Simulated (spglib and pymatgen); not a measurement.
# Tm$_{3}$Ga$_{5}$Ni in P-62m

```cif
data_Ga5NiTm3
_chemical_formula_sum 'Tm3 Ga5 Ni1'
_space_group_name_H-M_alt 'P-62m'
_space_group_IT_number 189
_space_group_name_Hall 'P -6 -2'
_cell_length_a 6.75915
_cell_length_b 6.75915
_cell_length_c 4.15906
_cell_angle_alpha 90.000
_cell_angle_beta 90.000
_cell_angle_gamma 120.000
loop_
_atom_site_label
_atom_site_type_symbol
_atom_site_symmetry_multiplicity
_atom_site_Wyckoff_symbol
_atom_site_fract_x
_atom_site_fract_y
_atom_site_fract_z
_atom_site_occupancy
Tm1 Tm 3 f 0.00000 0.59420 0.00000 1
Ga1 Ga 3 g 0.76476 0.76476 0.50000 1
Ga2 Ga 2 d 0.33333 0.66667 0.50000 1
Ni1 Ni 1 a 0.00000 0.00000 0.00000 1
```

### Question
Do the factor-group analysis of the Γ-point phonons.

### Answer
Point group -6m2, 9 atoms in the primitive cell, 27 modes. Γ = 2A1' + 2A2' + 7E' + A1'' + 4A2'' + 2E''. Acoustic: E' + A2''. IR active: 6E' + 3A2''. Raman active: 2A1' + 6E' + 2E''. Silent: 2A2' + A1''. (Labels as in phonopy's character tables, standard setting.)

### Question
State what symmetry allows for the dielectric, piezoelectric and elastic tensors.

### Answer
- Point group = -6m2
- Centre of inversion = no
- Chiral (Sohncke) group = no
- Spontaneous polarisation = forbidden
- Dielectric tensor = 2 independent; non-zero ε11, ε22, ε33
- Piezoelectric tensor = 1 independent; non-zero d11, d12, d26
- Elastic tensor = 5 independent; non-zero C11, C12, C13, C22, C23, C33, C44, C55, C66

(Cartesian frame: a along x, b in the xy plane; Voigt indices.)

Structure: Materials Project mp-1206164, relaxed with DFT. Analysis: spglib and pymatgen, 0.01 Å.
